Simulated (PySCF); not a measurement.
Gas-phase reaction: 2 CH2F + C4H2 + 5 F2 → 3 CH2FCF3

Computed with PySCF (xtb for GFN2) and rigid-rotor harmonic-oscillator thermochemistry at 1 bar. † marks an energy on the PBE0/def2-TZVP geometry and frequencies; other levels use their own. 6-31G* has spherical d functions here. Open shells (unrestricted): CH2F (multiplicity 2); the rest are closed-shell singlets. GFN2 has no spin-polarisation term. B3LYP is the form with VWN-RPA correlation. CH2F: computed as isolated molecules; such fragments, hydroxides, amides, oligomers or adducts are transient or little studied in the gas. The harmonic model lacks anharmonicity and excited electronic states, which grow with temperature; levels with a mode under 35 cm⁻¹ are left out. Internal rotation in CH2FCF3 is treated as a harmonic vibration of one conformer, which makes the entropy rough.

```tsv
level	ΔE electronic, kJ	ΔH°(298 K), kJ	ΔS°(298 K), J/K	ΔG°(2500 K), kJ
B3LYP/6-31G*	-3196	-3126	-775	-1213
GFN2-xTB	-2821	-2756	-775	-841
HF/def2-TZVP†	-3355	-3285	-781	-1357
PBE/def2-TZVP†	-3077	-3008	-781	-1079
r2SCAN/def2-TZVP†	-3212	-3142	-781	-1214
LDA/def2-TZVP†	-3466	-3396	-781	-1468
```
ΔH° is lowest at LDA/def2-TZVP† and highest at GFN2-xTB. No reference value is set beside these.
